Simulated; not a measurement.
A run for the program: R-PBE0/def2-TZVPP on CH4BBrO (SMILES CB(O)Br).

Input for the program:
```yaml
crystal:
  periodic: [false, false, false]
  atoms:
    - {symbol: C, position_ang: [-1.04811614, 0.09995051, -0.02177454]}
    - {symbol: B, position_ang: [0.50563965, 0.02462524, 0.00845124]}
    - {symbol: O, position_ang: [1.16415815, -1.14848128, 0.06006777]}
    - {symbol: Br, position_ang: [1.56644719, 1.68326945, -0.02969802]}
    - {symbol: H, position_ang: [-1.39001009, 0.61690851, -0.92209708]}
    - {symbol: H, position_ang: [-1.50160532, -0.89140815, 0.00805016]}
    - {symbol: H, position_ang: [-1.42154344, 0.68431952, 0.82298791]}
    - {symbol: H, position_ang: [2.12503000, -1.06918381, 0.07401257]}
basis:
  gaussian:
    orbitals: def2-TZVPP
hamiltonian:
  xc: {name: PBE0}
scf: {lower_state_search: off}
```

Output:

```
WARN dft: RAYON_NUM_THREADS=1 ignored (pool sized by the plan → 1); use --threads N
Functional definition: PBE0
these checks for a lower state are left out or cut short: stability, starts, cluster_reference, orbital_swaps, neighbouring_geometries, increment
integrals: 0.11 GiB planned
1149 factors; their error is unknown
mean field: 0.99 GiB planned
mean field evaluation 1: about -73855.1852 eV, gradient 6.5e1 eV
mean field evaluation 2: about -73847.3121 eV, gradient 8.9e1 eV
mean field evaluation 4: about -73863.3483 eV, gradient 3.9e0 eV
mean field evaluation 8: about -73863.8180 eV, gradient 5.2e-1 eV
mean field evaluation 16: about -73863.8183 eV, gradient 1.1e-5 eV
mean field -73863.81826512 eV, -2714.4452545491 hartree, gradient 1.7e-6 eV, S^2 0.000000; 0 other end points of the search recorded, 0 dependent functions left out
reference -73863.81829256 eV, -2714.4452555572 hartree; 29, 29 occupied and 168, 168 virtual orbitals, 1149 factors
Total energy: -73863.81829256 eV, -2714.4452555572 hartree
Checks for a lower state left out: stability, starts, cluster_reference, orbital_swaps, neighbouring_geometries, increment
```

Self-consistency was reached.

Cost: around 3 core-seconds (rough).
